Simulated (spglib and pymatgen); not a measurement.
Data:

```
ZrSnRh
1.0
    7.34618     0.00000     0.00000
   -3.67309     6.36198     0.00000
    0.00000     0.00000     3.67231
Zr Sn Rh
3 3 3
Direct
  0.39758   0.39758   0.50000
  0.00000   0.60242   0.50000
  0.60242   0.00000   0.50000
  0.73292   0.73292   0.00000
  0.00000   0.26708   0.00000
  0.26708   0.00000   0.00000
  0.66667   0.33333   0.00000
  0.33333   0.66667   0.00000
  0.00000   0.00000   0.50000
```

Task: Find the space group, the conventional cell and the occupied Wyckoff positions.

Result: Hexagonal, point group -6m2, Pearson symbol hP9; the primitive cell holds 9 atoms. Sites, in one of the equivalent choices of origin:

Space group P-62m (No. 189); a = 7.3462 Å, b = 7.3462 Å, c = 3.6723 Å, α = 90.00°, β = 90.00°, γ = 120.00°

| atom | site | symmetry | x | y | z |
|---|---|---|---|---|---|
| Zr | 3g | m2m | 0.3976 | 0.3976 | 0.5000 |
| Sn | 3f | m2m | 0.0000 | 0.2671 | 0.0000 |
| Rh | 2c | -6.. | 0.3333 | 0.6667 | 0.0000 |
| Rh | 1b | -62m | 0.0000 | 0.0000 | 0.5000 |

The structure is the DFT-relaxed one (GGA, GGA+U or r2SCAN) of Materials Project entry mp-1080815. Worked out with spglib and pymatgen to 0.01 Å.
